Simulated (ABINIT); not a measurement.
# A self-consistent single point of LaCO (P1, 6 atoms in the cell) with ABINIT

Computed with LDA (PW92), PAW (JTH v2.0 LDA PAW) (plane waves; ABINIT).

The input file:

```
# LaCO, JTH v2.0 LDA PAW
pp_dirpath "./"
pseudos "La.LDA_PW-JTH.xml, C.LDA_PW-JTH.xml, O.LDA_PW-JTH.xml"
acell 3*1.0
rprim
         6.7001562557   -3.7899874724    0.0000000000
         6.7001562557    3.7899874724    0.0000000000
        -1.2855107627    0.0000000000   13.8626453461
natom 6
ntypat 3
znucl 57 6 8
typat 1 1 2 2 3 3
xred
         0.2992310000    0.3160060000    0.2867070000
         0.6912860000    0.6824180000    0.7003350000
         0.0087470000    0.0770110000    0.9302400000
         0.9765250000    0.9469770000    0.0771070000
         0.6884560000    0.6337050000    0.3753680000
         0.3357550000    0.3438830000    0.6302420000
ecut 26
pawecutdg 52
pawovlp -1
pawxcdev 0
occopt 1
nband 25
kptopt 1
ngkpt 6 6 3
nshiftk 1
shiftk 0 0 0
nstep 100
tolvrs 1.0e-10
prtwf 0
prtden 0
enunit 1
```

Log, with long lists cut:

```
 Symmetries : space group P1 (#  1); Bravais aP (primitive triclinic)

 -outvars: echo values of preprocessed input variables --------
            acell      1.0000000000E+00  1.0000000000E+00  1.0000000000E+00 Bohr
             ecut      2.60000000E+01 Hartree
           enunit           1
              ixc       -1012
         kptrlatt        6    0    0      0    6    0      0    0    3
          kptrlen      4.17663652E+01
            natom           6
            nband          25
            ngfft          36      36      64
          ngfftdg          50      50      96
             nkpt          56
            nstep         100
             nsym           1
           ntypat           3
        pawecutdg      5.20000000E+01 Hartree
          pawovlp     -1.0000000000E+00
         pawxcdev           0
            rprim      6.7001562557E+00 -3.7899874724E+00  0.0000000000E+00
                       6.7001562557E+00  3.7899874724E+00  0.0000000000E+00
                      -1.2855107627E+00  0.0000000000E+00  1.3862645346E+01
          spgroup           1
           tolvrs      1.00000000E-10
            typat      1  1  2  2  3  3
           useylm           1
             xred      2.9923100000E-01  3.1600600000E-01  2.8670700000E-01
                       6.9128600000E-01  6.8241800000E-01  7.0033500000E-01
                       8.7470000000E-03  7.7011000000E-02  9.3024000000E-01
                       9.7652500000E-01  9.4697700000E-01  7.7107000000E-02
                       6.8845600000E-01  6.3370500000E-01  3.7536800000E-01
                       3.3575500000E-01  3.4388300000E-01  6.3024200000E-01
            znucl       57.00000    6.00000    8.00000

== DATASET  1 ==================================================================

 Real(R)+Recip(G) space primitive vectors, cartesian coordinates (Bohr,Bohr^-1):
 R(1)=  6.7001563 -3.7899875  0.0000000  G(1)=  0.0746251 -0.1319266  0.0069201
 R(2)=  6.7001563  3.7899875  0.0000000  G(2)=  0.0746251  0.1319266  0.0069201
 R(3)= -1.2855108  0.0000000 13.8626453  G(3)=  0.0000000  0.0000000  0.0721363
 Unit cell volume ucvol=  7.0404240E+02 bohr^3
 Angles (23,13,12)=  9.46097775E+01  9.46097775E+01  5.89899129E+01 degrees

 Coarse grid specifications (used for wave-functions):

 getcut: wavevector=  0.0000  0.0000  0.0000  ngfft=  36  36  64
         ecut(hartree)=     26.000   => boxcut(ratio)=   2.00349

 Fine grid specifications (used for densities):

 getcut: wavevector=  0.0000  0.0000  0.0000  ngfft=  50  50  96
         ecut(hartree)=     52.000   => boxcut(ratio)=   2.00105

   6.11573268E+03                                ecore*ucvol(ha*bohr**3)

_setup2: Arith. and geom. avg. npw (full set) are    4456.935    4456.924

--- !BeginCycle
solver: {iscf: 17, nstep: 100, nline: 4, wfoptalg: 10, }
tolerances: {tolvrs: 1.00E-10, }
...

     iter   Etot(hartree)      deltaE(h)  residm     nres2
 ETOT  1  -107.70962832642    -1.077E+02 4.165E-01 3.166E+01
 ETOT  2  -108.47064385273    -7.610E-01 2.547E-02 9.817E+00
 ETOT  3  -108.45186169491     1.878E-02 1.052E-02 1.264E+01
 ETOT  4  -108.43580585168     1.606E-02 3.931E-03 1.919E+00
 ETOT  5  -108.43568137572     1.245E-04 3.360E-03 3.951E-01
 ETOT  6  -108.43511883837     5.625E-04 2.230E-03 2.560E-01
   [... 14 lines left out ...]
 ETOT 21  -108.43491604240    -3.462E-10 4.094E-05 1.772E-07
 ETOT 22  -108.43491604229     1.140E-10 2.440E-05 2.035E-07
 ETOT 23  -108.43491604205     2.415E-10 2.370E-05 1.047E-09
 ETOT 24  -108.43491604208    -2.950E-11 1.756E-05 5.675E-09
 ETOT 25  -108.43491604207     7.120E-12 2.003E-05 3.705E-11

 At SCF step   25       nres2   =  3.71E-11 < tolvrs=  1.00E-10 =>converged.

 Cartesian components of stress tensor (hartree/bohr^3)
  sigma(1 1)=  2.30823951E-04  sigma(3 2)= -1.51512166E-06
  sigma(2 2)=  1.17746428E-04  sigma(3 1)= -5.04261836E-05
  sigma(3 3)=  2.69022299E-04  sigma(2 1)=  3.17926046E-05

 ----iterations are completed or convergence reached----

 reduced coordinates (array xred) for    6 atoms
       0.299231000000      0.316006000000      0.286707000000
       0.691286000000      0.682418000000      0.700335000000
       0.008747000000      0.077011000000      0.930240000000
       0.976525000000      0.946977000000      0.077107000000
       0.688456000000      0.633705000000      0.375368000000
       0.335755000000      0.343883000000      0.630242000000
 cartesian forces (eV/Angstrom) at end:
    1      0.50286637480631    -0.64417602192935     0.18479650947300
    2     -0.25800763445259     0.18314124531527     0.48763765457617
    3     -1.35288205024758    -0.54121727539681     1.81037497748170
    4      1.21655404052107     0.38080429157387    -1.91983511035780
    5     -0.57281083836242     0.77258289829302     0.14668858111524
    6      0.46428010773520    -0.15113513785600    -0.70966261228832
 frms,max,avg= 8.6409443E-01 1.9198351E+00   6.473E-04 -2.941E-04 -6.799E-04 e/A
 length scales=  1.000000000000  1.000000000000  1.000000000000 bohr
              =  0.529177208590  0.529177208590  0.529177208590 angstroms
 Fermi (or HOMO) energy (eV) =   1.67987   Average Vxc (eV)= -10.51521
 Eigenvalues (   eV  ) for nkpt=  56  k points:
 kpt#   1, nband= 25, wtk=  0.00926, kpt=  0.0000  0.0000  0.0000 (reduced coord)
 -28.42261  -28.21063  -14.99643  -13.91618  -12.06583  -11.86867  -11.80099  -11.68594
 -11.66445  -11.33032   -9.47069   -1.72073   -0.83507   -0.68961   -0.68425   -0.55311
  -0.42665    0.72803    0.92396    1.24420    1.33194    4.50408    5.67521    6.07651
   6.38752
 prteigrs : prtvol=0 or 1, do not print more k-points.

--- !EnergyTerms
comment             : Components of total free energy in Hartree
kinetic             :  4.08881609846229E+01
hartree             :  2.28779382697123E+01
xc                  : -3.08348309331845E+01
Ewald energy        : -8.69244201956542E+01
psp_core            :  8.68659713504760E+00
local_psp           : -6.92264864328246E+01
spherical_terms     :  6.09812464992499E+00
total_energy        : -1.08434916522356E+02
total_energy_eV     : -2.95066413731687E+03
...

-Cartesian components of stress tensor (GPa)         [Pressure= -6.0567E+00 GPa]
- sigma(1 1)=  6.79107396E+00  sigma(3 2)= -4.45764107E-02
- sigma(2 2)=  3.46421892E+00  sigma(3 1)= -1.48358929E+00
- sigma(3 3)=  7.91490796E+00  sigma(2 1)=  9.35370563E-01

 Calculation completed.
```

The run converged in 25 iterations.

The starting cell comes from a database of computed structures (which also holds hypothetical and non-ambient phases and stackings), without a prior relaxation at this level. Its atoms were displaced at random from the sites of space group no. 12. With a pressure of about -6 GPa the cell is away from its equilibrium volume at this level. Forces in this geometry exceed 1 eV/Å.

Cost on one core of a shared machine: roughly 10 min.
